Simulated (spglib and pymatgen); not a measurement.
Space group Pmn2₁ (No. 31); a = 3.8774 Å, b = 12.2011 Å, c = 11.2143 Å, α = 90.00°, β = 90.00°, γ = 90.00°

```json
[
 {"atom": "Sb", "site": "2a", "symmetry": "m..", "x": "0.0000", "y": "0.2852", "z": "0.6743"},
 {"atom": "Sb", "site": "2a", "symmetry": "m..", "x": "0.0000", "y": "0.6044", "z": "0.4663"},
 {"atom": "Sb", "site": "2a", "symmetry": "m..", "x": "0.5000", "y": "0.2193", "z": "0.3306"},
 {"atom": "Sb", "site": "2a", "symmetry": "m..", "x": "0.0000", "y": "0.1149", "z": "0.0323"},
 {"atom": "S", "site": "2a", "symmetry": "m..", "x": "0.0000", "y": "0.6279", "z": "0.0558"},
 {"atom": "S", "site": "2a", "symmetry": "m..", "x": "0.0000", "y": "0.4525", "z": "0.8098"},
 {"atom": "S", "site": "2a", "symmetry": "m..", "x": "0.0000", "y": "0.7896", "z": "0.3727"},
 {"atom": "S", "site": "2a", "symmetry": "m..", "x": "0.0000", "y": "0.1260", "z": "0.4408"},
 {"atom": "S", "site": "2a", "symmetry": "m..", "x": "0.5000", "y": "0.0567", "z": "0.1854"},
 {"atom": "S", "site": "2a", "symmetry": "m..", "x": "0.0000", "y": "0.3007", "z": "0.1229"}
]
```

Q: List all atoms of the conventional cell.

A: 20 atoms, in fractional coordinates:

| atom | x | y | z |
|---|---|---|---|
| Sb | 0.0000 | 0.2852 | 0.6743 |
| Sb | 0.5000 | 0.7148 | 0.1743 |
| Sb | 0.0000 | 0.6044 | 0.4663 |
| Sb | 0.5000 | 0.3956 | 0.9663 |
| Sb | 0.0000 | 0.7807 | 0.8306 |
| Sb | 0.5000 | 0.2193 | 0.3306 |
| Sb | 0.0000 | 0.1149 | 0.0323 |
| Sb | 0.5000 | 0.8851 | 0.5323 |
| S | 0.0000 | 0.6279 | 0.0558 |
| S | 0.5000 | 0.3721 | 0.5558 |
| S | 0.0000 | 0.4525 | 0.8098 |
| S | 0.5000 | 0.5475 | 0.3098 |
| S | 0.0000 | 0.7896 | 0.3727 |
| S | 0.5000 | 0.2104 | 0.8727 |
| S | 0.0000 | 0.1260 | 0.4408 |
| S | 0.5000 | 0.8740 | 0.9408 |
| S | 0.0000 | 0.9433 | 0.6854 |
| S | 0.5000 | 0.0567 | 0.1854 |
| S | 0.0000 | 0.3007 | 0.1229 |
| S | 0.5000 | 0.6993 | 0.6229 |

The structure is the DFT-relaxed one (GGA, GGA+U or r2SCAN) of Materials Project entry mp-1189633. Worked out with spglib and pymatgen to 0.01 Å.
